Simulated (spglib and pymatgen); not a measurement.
Space group P6/mmm (No. 191); a = b = 5.430 Å, c = 3.044 Å, α = β = 90.00°, γ = 120.00°

```tsv
atom	site	symmetry	x	y	z
Sc	1b	6/mmm	0.0000	0.0000	0.5000
B	2d	-6m2	0.3333	0.6667	0.5000
Ir	3f	mmm	0.0000	0.5000	0.0000
```

Q: List all atoms of the conventional cell.

A: 6 atoms, in fractional coordinates:

| atom | x | y | z |
|---|---|---|---|
| Sc | 0.0000 | 0.0000 | 0.5000 |
| B | 0.3333 | 0.6667 | 0.5000 |
| B | 0.6667 | 0.3333 | 0.5000 |
| Ir | 0.0000 | 0.5000 | 0.0000 |
| Ir | 0.5000 | 0.0000 | 0.0000 |
| Ir | 0.5000 | 0.5000 | 0.0000 |

Structure: Materials Project mp-1077776, relaxed with DFT. (spglib and pymatgen; tolerance 0.01 Å.)
